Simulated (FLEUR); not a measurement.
```
! title: 1 ML Fe on W(001), 3 substrate layers: parallel and opposed starts
! method: PBE; all-electron FLAPW film, Dirac cores, scalar-relativistic bands (and 1 further level or step)
! program: FLEUR MaX-R8.1
! settings of one run: kmax 3.6 1/bohr, gmax 10.8 1/bohr, muffin tin radii W: 2.34, Fe: 2.34 bohr, lmax W: [8, 6], Fe: [8, 6], hist occupations, smearing width 0.05 eV, mixer Anderson, mixing 0.03, max iterations 140, stop 2.00e-5 me/bohr³, film mode on, collinear spin, 12×6×1 k-mesh, mesh matched on, starting moments 0 0 0 0 0 0 3 -3 μB
! cost: 4 runs, 64 min in all on 4 MPI ranks of Arm Neoverse V1, shared host (the runs of this entry)
! notes: Known weakness: core electrons leave spheres. This is the lowest of 3 finished starts, no proof of the ground state. A substrate of 3 unrelaxed layers is a model; thickness and relaxation can move these numbers.
! lowest state found: antiferromagnetic (initial antiferro q=(1/2,1/2,0) +-)
! largest site spin moment: 2.49 μB
! next finished state: ferromagnetic, with opposed induced moments, 119 meV a seeded atom higher
! energy gained by spin polarisation: 374 meV a seeded atom
! orbital moment on the atom of largest spin, along its spin (spin–orbit run): 0.162 μB
CELL_PARAMETERS angstrom
3.16469 3.16469 0.00000
0.00000 6.32938 0.00000
0.00000 0.00000 18.69386
ATOMIC_POSITIONS crystal
W 0.00000 0.00000 0.37445
W 0.00000 0.50000 0.37445
W 0.50000 0.00000 0.45910
W 0.50000 0.50000 0.45910
W 0.00000 0.00000 0.54375
W 0.00000 0.50000 0.54375
Fe 0.50000 0.00000 0.61564
Fe 0.50000 0.50000 0.61564
```

[Logs and program files are shortened in this print: banners, set-up blocks, solver, clock and traceback lines can be left out without a mark of their own.]

[Logs are printed without paths, hosts, clocks, repeated set-up lines and the standing remarks that a program may print on its own settings, such as how far it seeks lower states.]

[Hosts, paths, dates, database ids (printed as entryN), source tags and the programs' standing remarks are cut or masked in the printed files.]

[Where a cell is said to come from a database of computed structures, the database is the Materials Project.]
